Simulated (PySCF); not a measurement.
Gas-phase reaction: 4 CH3GeH3 → 4 GeH3 + C4H10 (n-butane) + H2

Computed with PySCF and rigid-rotor harmonic-oscillator thermochemistry at 1 bar. S°(298 K) at PBE0/def2-TZVP differs from the NASA 1993 table for C4H10 (n-butane) (-9 J/mol/K); whether the harmonic model or the table's entry is off was not settled. † marks an energy on the PBE0/def2-TZVP geometry and frequencies; other levels use their own. MP2 freezes the core. 6-31G* has spherical d functions here. Open shells (unrestricted): GeH3 (multiplicity 2); the rest are closed-shell singlets. B3LYP is the form with VWN-RPA correlation. Ge: all electrons, no relativistic terms. GeH3: computed as isolated molecules; such fragments, hydroxides, amides, oligomers or adducts are transient or little studied in the gas. MP2 isn't extrapolated to the basis-set limit; its ΔH°(298 K) is 570.5 kJ in def2-SVP and 637.5 kJ in def2-TZVPP. The harmonic model lacks anharmonicity and excited electronic states, which grow with temperature; levels with a mode under 35 cm⁻¹ are left out. Internal rotation in CH3GeH3, C4H10 (n-butane) is treated as a harmonic vibration of one conformer, which makes the entropy rough.

```csv
level,"ΔE electronic, kJ","ΔH°(298 K), kJ","ΔS°(298 K), J/K","ΔG°(1600 K), kJ"
B3LYP/6-31G*,576,546,271,127
B3LYP/def2-TZVP†,603,575,273,153
BLYP/def2-TZVP†,586,558,273,136
HF/6-31G*,463,434,274,7
MP2/def2-SVP†,599,570,273,148
PBE0/def2-TZVP,618,590,273,168
ωB97X-V/def2-TZVP†,661,632,273,210
```
ΔH° is lowest at HF/6-31G* and highest at ωB97X-V/def2-TZVP†. No reference value is set beside these.
